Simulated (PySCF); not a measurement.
Gas-phase reaction: TaF5 + O = TaOF3 + 2 F

Energies from PySCF (xtb for GFN2), thermal terms from the rigid-rotor harmonic-oscillator model, ideal gas at 1 bar. † marks an energy on the PBE0/def2-TZVP geometry and frequencies; other levels use their own. MP2 and CCSD(T) freeze the core. Open shells (unrestricted): O (multiplicity 3, electronic degeneracy 9), F (multiplicity 2, electronic degeneracy 6); the rest are closed-shell singlets. GFN2 has no spin-polarisation term. Spin-orbit splitting is ignored; it lowers the true energy and changes the entropy of O, F. Ta: scalar-relativistic def2 core potential, no spin-orbit coupling. TaOF3: computed as isolated molecules; such fragments, hydroxides, amides, oligomers or adducts are transient or little studied in the gas. MP2 isn't extrapolated to the basis-set limit; its ΔH°(298 K) is 355.4 kJ in def2-SVP and 360.0 kJ in def2-TZVPP. CCSD(T) isn't extrapolated to the basis-set limit; its ΔH°(298 K) is 365.4 kJ in def2-SVP and 370.1 kJ in def2-TZVPP. The harmonic model lacks anharmonicity and excited electronic states, which grow with temperature; levels with a mode under 35 cm⁻¹ are left out. Soft modes under 120 cm⁻¹ make the harmonic entropy rough for TaF5.

```
level                ΔE electronic, kJ  ΔH°(298 K), kJ  ΔS°(298 K), J/K  ΔG°(2500 K), kJ
-------------------  -----------------  --------------  ---------------  ---------------
BLYP/def2-TZVP†                    366             364              135               36
CCSD(T)/def2-TZVPP†                372             370              135               41
GFN2-xTB                           231             229              140             -109
HF/def2-TZVP†                      352             350              135               22
MP2/def2-SVP†                      357             355              135               27
MP2/def2-TZVPP†                    362             360              135               31
PBE/def2-SVP                       401             399              135               71
PBE/def2-TZVP†                     372             371              135               42
PBE0/def2-QZVP†                    371             370              135               41
r2SCAN/def2-TZVP†                  383             381              135               53
ωB97X-V/def2-TZVP†                 382             380              135               51
```
ΔH° is lowest at GFN2-xTB and highest at PBE/def2-SVP. No reference value is set beside these.
